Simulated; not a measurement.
Space group Cmcm (No. 63); a = 3.712 Å, b = 9.842 Å, c = 3.746 Å, α = β = γ = 90.00°

```tsv
atom	site	symmetry	x	y	z
Si	4c	m2m	0.0000	0.5792	0.2500
Hf	4c	m2m	0.0000	0.1461	0.7500
```

Task: How many optical modes are there at Γ, of which symmetry, and which show in IR and Raman spectra?

Result: Point group mmm, 4 atoms in the primitive cell, 12 modes. Γ = 2Ag + 2B1g + 2B3g + 2B1u + 2B2u + 2B3u. Acoustic: B1u + B2u + B3u. IR active: B1u + B2u + B3u. Raman active: 2Ag + 2B1g + 2B3g. Silent: none. (Labels as in phonopy's character tables, standard setting.)

Relaxed structure: PBE, not spin-polarised, no dispersion term. This is a model phase: the elements were set into a structure type, and it need not exist. Analysis: spglib and pymatgen, 0.01 Å.
